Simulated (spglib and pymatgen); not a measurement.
Simulated powder pattern, Co Kα, λ = 1.79026 Å (kinematic, ideal powder, no thermal factors, no anomalous dispersion; the 14 strongest lines at most, above 1 %, up to 2θ = 90°):

```csv
2θ (°),I/Imax (%)
33.19,100
39.13,1.5
40.95,7.2
47.64,37
52.22,3.0
59.29,34
63.29,1.5
69.66,21
79.37,21
84.10,1.1
88.78,6.8
```

### Question
Which structure gives this pattern?
(A) Rb3CoF6, Fm-3m (No. 225), a = b = c = 8.8653 Å, α = β = γ = 90.00°
(B) RbHgF3, Pm-3m (No. 221), a = b = c = 4.5492 Å, α = β = γ = 90.00°
(C) RbPbF3, Pm-3m (No. 221), a = b = c = 4.8617 Å, α = β = γ = 90.00°
(D) RbMgF3, Pm-3m (No. 221), a = b = c = 4.0569 Å, α = β = γ = 90.00°

### Answer
A, Rb3CoF6, Fm-3m (No. 225), a = b = c = 8.8653 Å, α = β = γ = 90.00°

Other candidates: RbHgF3, DFT-relaxed, Materials Project mp-7482; RbMgF3, DFT-relaxed, Materials Project mp-8402; RbPbF3, DFT-relaxed, Materials Project mp-21043.

Coordinates from mp-1113630 of the Materials Project (computed, not measured). (spglib and pymatgen; tolerance 0.01 Å.)
